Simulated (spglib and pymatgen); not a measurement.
Simulated powder pattern, Cu Kα, λ = 1.54184 Å (kinematic, ideal powder, no thermal factors, no anomalous dispersion; the 14 strongest lines at most, above 1 %, up to 2θ = 90°):

| 2θ (°) | I/Imax (%) |
|---|---|
| 28.64 | 12 |
| 29.41 | 14 |
| 30.01 | 18 |
| 32.26 | 100 |
| 34.54 | 29 |
| 34.80 | 31 |
| 35.19 | 25 |
| 35.43 | 15 |
| 36.34 | 14 |
| 37.59 | 11 |
| 38.31 | 18 |
| 56.32 | 13 |
| 59.17 | 10 |
| 60.12 | 19 |

Problem. Pick the candidate that matches the pattern.
A) Ho8In3Co, P6₃mc (No. 186), a = b = 10.2608 Å, c = 6.9882 Å, α = β = 90.00°, γ = 120.00°
B) Ho6InCo2, Immm (No. 71), a = 9.3979 Å, b = 9.5722 Å, c = 9.8878 Å, α = β = γ = 90.00°
C) Ho4InRh, F-43m (No. 216), a = b = c = 13.6025 Å, α = β = γ = 90.00°
D) Er6InCo2, Immm (No. 71), a = 9.3383 Å, b = 9.5049 Å, c = 9.8298 Å, α = β = γ = 90.00°

Solution. B, Ho6InCo2, Immm (No. 71), a = 9.3979 Å, b = 9.5722 Å, c = 9.8878 Å, α = β = γ = 90.00°

Other candidates: Ho4InRh, DFT-relaxed, Materials Project mp-570015; Er6InCo2, DFT-relaxed, Materials Project mp-1213258; Ho8In3Co, DFT-relaxed, Materials Project mp-1192267.

The structure is the DFT-relaxed one (GGA, GGA+U or r2SCAN) of Materials Project entry mp-1212180. Analysis: spglib and pymatgen, 0.01 Å.
